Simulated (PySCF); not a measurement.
Gas-phase reaction: 3 TiCl4 + 4 CF4 = 3 TiF4 + 4 CCl3F

Computed with PySCF (xtb for GFN2) and rigid-rotor harmonic-oscillator thermochemistry at 1 bar. † marks an energy on the PBE0/def2-TZVP geometry and frequencies; other levels use their own. All species are closed-shell singlets. The harmonic model lacks anharmonicity and excited electronic states, which grow with temperature; levels with a mode under 35 cm⁻¹ are left out. Soft modes under 120 cm⁻¹ make the harmonic entropy rough for TiCl4.

```
level               ΔE electronic, kJ  ΔH°(298 K), kJ  ΔS°(298 K), J/K  ΔG°(1600 K), kJ
------------------  -----------------  --------------  ---------------  ---------------
BLYP/def2-TZVP†                   104              74               51              -40
GFN2-xTB                         -780            -810               50             -928
M06-2X/def2-TZVP†                 315             285               51              171
PBE/def2-SVP                      285             258               52              145
PBE0/def2-QZVP†                   223             194               51               80
PBE0/def2-SVP†                    409             379               51              265
r2SCAN/def2-TZVP†                 233             204               51               90
LDA/def2-TZVP†                    215             186               51               72
ωB97M-V/def2-TZVP†                188             159               51               45
```
ΔH° is lowest at GFN2-xTB and highest at PBE0/def2-SVP†. No reference value is set beside these.
